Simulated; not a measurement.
A self-consistent single point of MgSe (F-43m, 2 atoms in the cell) with the unnamed code.

Method of the run: PBEsol, default PAW files made with PBE (plane waves; the unnamed code).

```
MgSe
1.0
    0.00000     2.96893     2.96893
    2.96893     0.00000     2.96893
    2.96893     2.96893     0.00000
Mg Se
1 1
Cartesian
  0.00000   0.00000   0.00000
  1.48446   1.48446   1.48446
```

Reference input (self-consistent single point, DFT, HSE06, plane waves, default PAW files made with PBE): basis.ecutwfc = 30.9 Ry; kpoints.mp_grid.grid = 7 7 7; hamiltonian.xc = hse06; hamiltonian.pseudopotentials = {kind: paw} (the program's default PAW files); scf.occupations.method = fixed. This run's input differs from it in these lines:

Input for the unnamed code:
```diff
@@ -13,3 +13,3 @@
 hamiltonian:
-  xc: hse06
+  xc: pbesol
   pseudopotentials: { kind: paw }
```

Output (repeated stretches shortened):

```
SCF iter   1: F=—  HF=-7338.685303 eV  |F-HF|=—  |Δ(HF+E_count)|=         —  Δρ=2.06e-3  dr2=3.23e-3  ethr=1.77e-3  ⟨swp⟩=5.0  Hψ=1469  notcnv=0  defer=35
all-band conjugate gradients solve this SCF's bands
preconditioner: auto → none
SCF iter   2: F=—  HF=-7338.683484 eV  |F-HF|=—  |Δ(HF+E_count)|=   1.82e-3  Δρ=9.12e-4  dr2=2.73e-4  ethr=1.24e-5  ⟨swp⟩=2.0  Hψ=623  notcnv=0  defer=36
SCF iter   3: F=—  HF=-7338.683477 eV  |F-HF|=—  |Δ(HF+E_count)|=   6.86e-6  Δρ=2.61e-4  dr2=2.34e-5  ethr=1.05e-6  ⟨swp⟩=2.0  Hψ=644  notcnv=0  defer=36
SCF iter   4: F=—  HF=-7338.683480 eV  |F-HF|=—  |Δ(HF+E_count)|=   2.78e-6  Δρ=6.57e-5  dr2=1.17e-6  ethr=9.02e-8  ⟨swp⟩=2.0  Hψ=399  notcnv=0
iter 5 did not close the SCF: its close was put off for the readings that it lacked (scf_convergence_deferred on its scf_iter line)
SCF iter   5: F=-7338.683480 eV  HF=-7338.683481 eV  |F-HF|=1.56e-8  |Δ(HF+E_count)|=   6.50e-7  Δρ=5.64e-6  dr2=1.71e-8  ethr=4.48e-9  ⟨swp⟩=2.2  Hψ=425  notcnv=0
SCF iter   6: F=-7338.683481 eV  HF=-7338.683481 eV  |F-HF|=6.47e-10  |Δ(HF+E_count)|=   5.42e-9  Δρ=1.52e-6  dr2=7.03e-10  ethr=6.56e-11  ⟨swp⟩=4.2  Hψ=1632  notcnv=0
SCF 1 converged in 6 iterations: F = -7338.683481 eV  dr2 = 7.03e-10
Free energy (F): -7338.683481 eV
Internal energy: -7338.683481 eV  (E = F + TS)
E sigma→0 (E₀):  -7338.683481 eV
Fermi energy:    4.114656 eV
--- Forces (eV/Å), atoms counted from 1 ---
  atom   1  Mg     0.00000000    -0.00000000    -0.00000000
  atom   2  Se    -0.00000000     0.00000000    -0.00000000
--- Stress (GPa, compression-positive) ---
       -0.018396       0.000000      -0.000000
        0.000000      -0.018396       0.000000
        0.000000       0.000000      -0.018396
  P = ⅓ Tr σ = -0.0184 GPa (-0.184 kbar)
  The stress holds the Pulay correction. Without it, at fixed plane waves, as pw.x and ABINIT print it: P = -0.0266 GPa
```

The run converged in 6 iterations. Against the reference run the pressure goes from 0.40 to -0.02 GPa and the gap on the mesh goes from 3.642 to 2.517 eV. The full log also holds: “iter 5 did not close the SCF: its close was put off for the readings that it lacked (scf_convergence_deferred on its scf_iter line)”.

The starting cell comes from a database of computed structures (which also holds hypothetical and non-ambient phases and stackings), without a prior relaxation at this level. The unnamed code's pressure includes its estimate of the finite-basis (Pulay) stress.
